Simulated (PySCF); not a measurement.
Gas-phase reaction: CH₂Cl₂ + C₄H₁₀ (n-butane) + 3 HCl ⇌ 5 CH₃Cl

Method: PySCF energies plus ideal-gas RRHO corrections (1 bar). The comparison is the NASA 1993 polynomial table, which mixes measured and estimated data. † marks an energy on the PBE0/def2-TZVP geometry and frequencies. MP2 freezes the core. All species are closed-shell singlets. MP2 isn't extrapolated to the basis-set limit.

LDA/def2-TZVP† gives ΔH°(298 K) = 100.3 kJ.

What does MP2/def2-SVP† give, and where does the table lie?

MP2/def2-SVP†: 133.3 kJ. Table: 88.3 kJ.
